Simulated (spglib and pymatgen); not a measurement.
```
Tl5Se2I
1.0
   -4.38878     4.38878     6.91136
    4.38878    -4.38878     6.91136
    4.38878     4.38878    -6.91136
Tl Se I
10 4 2
Cartesian
  3.12490   1.26388   1.89593
  1.26388   3.12490   5.01544
  3.12490  -1.26388   8.80729
  1.26388   5.65266  -1.89593
  1.26388   3.12490   8.80729
  3.12490   1.26388  -1.89593
  1.26388   5.65266   1.89593
  3.12490  -1.26388   5.01544
  0.00000   0.00000   0.00000
  0.00000   0.00000   6.91136
 -1.42635   2.96243   6.91136
  5.81513   1.42635   0.00000
  1.42635   2.96243   0.00000
  2.96243   1.42635   6.91136
  0.00000   0.00000   3.45568
  0.00000   0.00000  10.36705
```

### Question
Give the reciprocal lattice vectors (with 2π) and the volume of the Brillouin zone.

### Answer
rows in 1/Å:
```
0.0000  0.7158  0.4546
0.7158  0.0000  0.4546
0.7158  0.7158  0.0000
```

Zone volume 0.4658 Å⁻³.

### Question
How many irreducible k-points remain of a Γ-centred 7×7×7 mesh, with time reversal?

### Answer
40 of 343.

Structure: Materials Project mp-23488, relaxed with DFT. Analysis: spglib and pymatgen, 0.01 Å.
